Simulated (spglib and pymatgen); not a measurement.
Space group Cc (No. 9); a = 10.966 Å, b = 10.965 Å, c = 15.898 Å, α = γ = 90.00°, β = 100.10°

```json
[
 {"atom": "Tl", "site": "4a", "symmetry": "1", "x": "0.2578", "y": "0.4372", "z": "0.2606"},
 {"atom": "Tl", "site": "4a", "symmetry": "1", "x": "0.0138", "y": "0.6899", "z": "0.2705"},
 {"atom": "Tl", "site": "4a", "symmetry": "1", "x": "0.1907", "y": "0.0600", "z": "0.4938"},
 {"atom": "Tl", "site": "4a", "symmetry": "1", "x": "0.4403", "y": "0.1874", "z": "0.9865"},
 {"atom": "Ga", "site": "4a", "symmetry": "1", "x": "0.3696", "y": "0.1862", "z": "0.7135"},
 {"atom": "Ga", "site": "4a", "symmetry": "1", "x": "0.1193", "y": "0.0635", "z": "0.2139"},
 {"atom": "Ga", "site": "4a", "symmetry": "1", "x": "0.0732", "y": "0.3098", "z": "0.0389"},
 {"atom": "Ga", "site": "4a", "symmetry": "1", "x": "0.3272", "y": "0.5644", "z": "0.0377"},
 {"atom": "Se", "site": "4a", "symmetry": "1", "x": "0.4271", "y": "0.3134", "z": "0.4414"},
 {"atom": "Se", "site": "4a", "symmetry": "1", "x": "0.0189", "y": "0.1895", "z": "0.3080"},
 {"atom": "Se", "site": "4a", "symmetry": "1", "x": "0.2649", "y": "0.0656", "z": "0.8089"},
 {"atom": "Se", "site": "4a", "symmetry": "1", "x": "0.4741", "y": "0.4275", "z": "0.1246"},
 {"atom": "Se", "site": "4a", "symmetry": "1", "x": "0.4708", "y": "0.0511", "z": "0.6248"},
 {"atom": "Se", "site": "4a", "symmetry": "1", "x": "0.2338", "y": "0.1865", "z": "0.1260"},
 {"atom": "Se", "site": "4a", "symmetry": "1", "x": "0.1737", "y": "0.5608", "z": "0.4459"},
 {"atom": "Se", "site": "4a", "symmetry": "1", "x": "0.2123", "y": "0.6897", "z": "0.1242"}
]
```

Primitive lattice vectors (Å):
```
 5.4832  -5.4824   0.0000
 5.4832   5.4824   0.0000
-2.7871   0.0000  15.6513
```

**Question.** Compute the reciprocal basis b1, b2, b3 (a_i·b_j = 2π δ_ij).

**Answer.** rows in 1/Å:
```
 0.5730  -0.5730   0.1020
 0.5730   0.5730   0.1020
 0.0000   0.0000   0.4014
```

Zone volume 0.2636 Å⁻³.

**Question.** How many irreducible k-points remain of a Γ-centred 4×4×2 mesh, with time reversal?

**Answer.** 14 of 32.

The structure is the DFT-relaxed one (GGA, GGA+U or r2SCAN) of Materials Project entry mp-680555. Analysis: spglib and pymatgen, 0.01 Å.
